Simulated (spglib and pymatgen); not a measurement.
## Li: a form to analyse

A powder of Li is hexagonal.

Simulated powder pattern, Fe Kα, λ = 1.93735 Å (kinematic, ideal powder, no thermal factors, no anomalous dispersion; the 18 strongest lines at most, above 1 %, up to 2θ = 90°):

```
2θ (°)  I/Imax (%)
------  ----------
39.18          5.8
46.09          100
47.70           81
62.06          9.5
68.50           29
84.23          6.3
85.38           18
86.56           32
```

Question: What lattice and cell parameters give these lines?

Answer: Centring P, a = 4.949 Å, b = 4.949 Å, c = 2.889 Å, α = 90.00°, β = 90.00°, γ = 120.00°. Lines: 39.18° (0001), 46.09° (1 1 -2 0), 47.70° (1 0 -1 1), 62.06° (1 1 -2 1), 68.50° (2 0 -2 1), 84.23° (0002), 85.38° (3 0 -3 0), 86.56° (2 1 -3 1). The structure behind the pattern has space group P6/mmm (No. 191); the lines alone need not fix it.

The structure is the DFT-relaxed one (GGA, GGA+U or r2SCAN) of Materials Project entry mp-1063005. By spglib and pymatgen, symprec 0.01 Å.
